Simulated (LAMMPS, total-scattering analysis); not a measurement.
**(Cs0.13,Rb0.49,K0.38)Cl at several temperatures, unlabelled**

(Cs0.13,Rb0.49,K0.38)Cl (Cs 6.3, Rb 24.7, K 19.0, Cl 50.0 atom %) was run from a melt by classical molecular dynamics (LAMMPS) with the embedded-ion method for alkali halides (Zhou, file ffield.eim of the LAMMPS distribution), 1000 atoms, and sampled at 1000, 1200 and 1600 K. S(Q) is the Faber–Ziman total, Σ ci cj fi fj (Sij − 1)/⟨f⟩² + 1. Below 4 Å⁻¹ the partials are summed on the cell's own reciprocal vectors (from 0.19 Å⁻¹) and folded with a Gaussian of σ = 0.07 Å⁻¹; above it they are transforms of g(r) out to 16.0 Å, tapered over the last 40 %. X-rays take neutral-atom form factors, neutrons coherent lengths (Cs 5.42, Rb 7.08, K 3.67, Cl 9.5792 fm). G(r) = 4πrρ₀[g(r) − 1] carries the resolution of a Lorch-windowed transform up to 22 Å⁻¹. The patterns are simulated, not measured. The embedded-ion model was fitted to crystals and melts far too high, so its liquids freeze or slow down where the real salt flows.

neutron S(Q):

| Q (Å⁻¹) | A | B | C |
| --- | --- | --- | --- |
| 1.00 | -0.02 | -0.02 | -0.02 |
| 1.25 | 0.05 | 0.03 | 0.03 |
| 1.50 | 0.40 | 0.35 | 0.34 |
| 1.75 | 1.07 | 1.12 | 1.01 |
| 2.00 | 1.64 | 1.58 | 1.63 |
| 2.25 | 1.21 | 1.16 | 1.18 |
| 2.50 | 1.18 | 1.15 | 1.00 |
| 2.75 | 0.99 | 1.03 | 1.02 |
| 3.00 | 1.04 | 0.93 | 0.93 |
| 3.25 | 0.95 | 0.98 | 0.88 |
| 3.50 | 0.69 | 0.63 | 0.62 |
| 3.75 | 0.85 | 0.79 | 0.80 |
| 4.00 | 1.12 | 1.15 | 1.15 |
| 4.25 | 1.27 | 1.31 | 1.29 |
| 4.50 | 1.15 | 1.18 | 1.17 |
| 4.75 | 1.02 | 1.04 | 1.03 |
| 5.00 | 0.89 | 0.87 | 0.88 |
| 5.25 | 0.84 | 0.81 | 0.82 |
| 5.50 | 0.88 | 0.85 | 0.86 |
| 5.75 | 1.00 | 0.99 | 1.00 |
| 6.00 | 1.12 | 1.14 | 1.13 |
| 6.25 | 1.12 | 1.15 | 1.14 |
| 6.50 | 1.05 | 1.06 | 1.06 |
| 6.75 | 0.98 | 0.97 | 0.98 |
| 7.00 | 0.93 | 0.92 | 0.93 |
| 7.25 | 0.92 | 0.90 | 0.90 |
| 7.50 | 0.95 | 0.93 | 0.95 |
| 7.75 | 1.02 | 1.02 | 1.02 |
| 8.00 | 1.07 | 1.09 | 1.08 |

Maxima of the neutron G(r), r in Å (Å⁻²): A: 3.28 (1.9), 4.48 (0.4), 6.58 (0.3), 10.38 (0.2); B: 3.27 (2.3), 4.53 (0.5), 6.51 (0.4), 10.24 (0.2); C: 3.27 (2.1), 4.53 (0.5), 6.54 (0.4), 10.31 (0.2).

**Question.** Match A to C with the temperatures and say which state each is in.

The highest of the first maxima of G(r) sinks as thermal motion grows: B 2.27, C 2.13, A 1.86. The oscillations beyond 6 Å have r.m.s. B 0.18, C 0.17, A 0.14 Å⁻².

| pattern | T (K) | state | density (g/cm³) | largest m.s.d. (Å²) | Q6 |
| --- | --- | --- | --- | --- | --- |
| B | 1000 | rigid | 2.464 | 0.34 | 0.05 |
| C | 1200 | rigid | 2.447 | 0.50 | 0.05 |
| A | 1600 | viscous | 2.405 | 0.86 | 0.04 |

Q6 is the global bond-order parameter: in a liquid or glass it falls as one over the root of the number of bonds (a few hundredths in 600 atoms, up to 0.15 in 64), and in a crystal it lies between about 0.1 and 0.65 by structure.

Measured cost of a run of the study that this comes from (LAMMPS, dynamics of 29200 steps in all, Cs63K190Rb247Cl500, 1000 atoms): 2.5 min on 1 thread of Arm Neoverse V1, shared host.
